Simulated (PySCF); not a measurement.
Gas-phase reaction: 3 SeF₄ + O₂ ⇌ 2 SeF₆ + SeO₂

Method: PySCF energies plus ideal-gas RRHO corrections (1 bar). † marks an energy on the PBE0/def2-TZVP geometry and frequencies; other levels use their own. CCSD(T) freezes the core. 6-31G* has spherical d functions here. Open shells (unrestricted): O₂ (multiplicity 3); the rest are closed-shell singlets. B3LYP is the form with VWN-RPA correlation. Se: all electrons, no relativistic terms. CCSD(T) isn't extrapolated to the basis-set limit. The harmonic model lacks anharmonicity and excited electronic states, which grow with temperature; levels with a mode under 35 cm⁻¹ are left out. Warning, large T1 diagnostic: SeO₂ (CCSD(T)/def2-SVP†).

ΔH° and ΔS° at 298 K: B3LYP/6-31G* 43 kJ, -248 J/K; CCSD(T)/def2-SVP† -90 kJ, -252 J/K; HF/def2-TZVP† 22 kJ, -252 J/K; PBE/def2-SVP 0 kJ, -255 J/K; PBE0/def2-QZVP† -12 kJ, -252 J/K.

### Question
With the heat capacities included, give log10 K (1 bar) at 800, 1200, 1600, 1800, 2500 K from B3LYP/6-31G*, CCSD(T)/def2-SVP†, HF/def2-TZVP†, PBE/def2-SVP, PBE0/def2-QZVP†.

### Answer
```
T (K)  B3LYP/6-31G*  CCSD(T)/def2-SVP†  HF/def2-TZVP†  PBE/def2-SVP  PBE0/def2-QZVP†
-----  ------------  -----------------  -------------  ------------  ---------------
800           -15.8               -7.4          -14.7         -13.4            -12.5
1200          -14.7               -9.3          -14.1         -13.3            -12.7
1600          -14.2              -10.2          -13.8         -13.2            -12.7
1800          -14.0              -10.5          -13.7         -13.2            -12.7
2500          -13.5              -11.1          -13.4         -13.0            -12.7
```
